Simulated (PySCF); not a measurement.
Gas-phase reaction: 3 C₂H₆ + 3 C₃H₄ (allene) ⇌ 5 C₃H₆ (propylene)

Energies from PySCF (xtb for GFN2), thermal terms from the rigid-rotor harmonic-oscillator model, ideal gas at 1 bar. The comparison is the NASA 1993 polynomial table, which mixes measured and estimated data. † marks an energy on the PBE0/def2-TZVP geometry and frequencies; other levels use their own. CCSD(T) freezes the core. 6-31G* has spherical d functions here. All species are closed-shell singlets. B3LYP is the form with VWN-RPA correlation. CCSD(T) isn't extrapolated to the basis-set limit; its ΔH°(298 K) is -223.3 kJ in def2-SVP and -214.9 kJ in def2-TZVPP. The harmonic model lacks anharmonicity and excited electronic states, which grow with temperature; levels with a mode under 35 cm⁻¹ are left out. Internal rotation in C₂H₆, C₃H₆ (propylene) is treated as a harmonic vibration of one conformer, which makes the entropy rough.

```csv
level,"ΔH°(298 K), kJ",minus table,"ΔG°(2500 K), kJ"
table,-222.7,-,-2.3
B3LYP/def2-TZVP†,-170.8,51.9,36.0
CCSD(T)/def2-TZVPP†,-214.9,7.8,-8.1
GFN2-xTB,-188.4,34.3,5.6
HF/6-31G*,-210.7,12.0,-4.0
M06-2X/def2-TZVP†,-195.4,27.3,11.4
PBE/def2-SVP,-191.5,31.2,15.6
PBE0/def2-TZVP,-198.5,24.2,8.2
ωB97M-V/def2-TZVP†,-202.1,20.6,4.7
```
